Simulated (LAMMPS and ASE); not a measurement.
Interatomic potentials scored against PBE, large cores on Se, Te, I, Au, Hg on 6 thermal frames of CdSe (zinc blende), 64 atoms, from CHGNet MD at 300 K and 0 GPa (started from the crystal; by its diffusion the run was solid).

Reference: DFT, PBE, plane waves, the unnamed code's default PAW set, large cores on Se, Te, I, Au, Hg, run with the unnamed code at one k-point, whose own sampling error enters the misses (most for metals); rms force 0.43 eV/Å, static pressure -0.3 GPa, which carries the basis error of a finite cutoff. Potentials ran in LAMMPS and ASE. The frames were drawn by CHGNet 0.3.0, which favours it. The MPtrj networks were trained on PBE and PBE+U, and their training set holds relaxations of crystals, many of these compositions among them. Potentials trained on another functional, or fitted to measurement, also carry the gap between that and the reference.

- CdTeZnSeHgS0.sw: classical MD, LAMMPS pair style sw, file CdTeZnSeHgS0.sw
- bond-order CdTeSe.bop.table: classical MD, LAMMPS pair style bop, file CdTeSe.bop.table
- CHGNet 0.3.0: CHGNet 0.3.0, trained on MPtrj (PBE and PBE+U)
- CHGNet r2SCAN: CHGNet transfer-learned on r2SCAN data
- SevenNet-0: SevenNet-0, trained on MPtrj
- SevenNet-l3i5: SevenNet-l3i5, trained on MPtrj

```
potential                    force RMSE (eV/Å)  RMSE over rms force  force correlation  relative energy RMSE (meV/atom)  static pressure miss (GPa)
---------------------------  -----------------  -------------------  -----------------  -------------------------------  --------------------------
CdTeZnSeHgS0.sw                           0.58                 1.35               0.83                               15                           …
bond-order CdTeSe.bop.table               0.39                 0.92               0.86                              8.7                        -2.9
CHGNet 0.3.0                              0.17                 0.40                  …                              4.8                        +0.2
CHGNet r2SCAN                             0.23                 0.54               0.96                              4.6                        -1.2
SevenNet-0                               0.048                 0.11                  …                             0.72                        +0.2
SevenNet-l3i5                            0.045                 0.11               1.00                             0.49                        +0.0
```

Task: What belongs in the gaps?

Result: 
- CHGNet 0.3.0, force correlation: 0.96
- SevenNet-0, force correlation: 0.99
- CdTeZnSeHgS0.sw, static pressure miss (GPa): -2.8
